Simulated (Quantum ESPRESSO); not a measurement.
```
InNbSr2O6
1.0
    0.00000     4.13932     4.13932
    4.13932     0.00000     4.13932
    4.13932     4.13932     0.00000
Sr Nb In O
2 1 1 6
Direct
  0.75000   0.75000   0.75000
  0.25000   0.25000   0.25000
  0.00000   0.00000   0.00000
  0.50000   0.50000   0.50000
  0.24171   0.75829   0.75829
  0.75829   0.24171   0.24171
  0.75829   0.24171   0.75829
  0.24171   0.75829   0.24171
  0.75829   0.75829   0.24171
  0.24171   0.24171   0.75829
```
The cell comes from the Materials Project (a computed structure). It is Sr2NbInO6 in Fm-3m; whether this form has been observed was not checked. Stability against distortions was not tested. Forces on the atoms reach 0.46 eV/Å at this level. The run has no spin polarisation.

A lattice sum over point charges, one formal value an element (Sr +2, Nb +5, In +3, O -2), with no Sternheimer factor, costs far less than a self-consistent run. Taken along the main axis of each site's self-consistent tensor, it gives:

```tsv
site	V along that axis, point charges (a.u.)
O (atoms 5, 6, 7, 8, 9, 10)	0.187
```

Question: How do the values of the PAW reconstruction of the field gradient on a scalar-relativistic PBE ground state (a modified build of Quantum ESPRESSO, JTH datasets) compare?

Answer: 
```tsv
site	Vzz, PAW (a.u.)	PAW over point charges
O	0.269	1.4
```
  Cores are frozen. Against all-electron runs on small test molecules, this scheme's |Vzz| missed by −2 to +6 % on O.
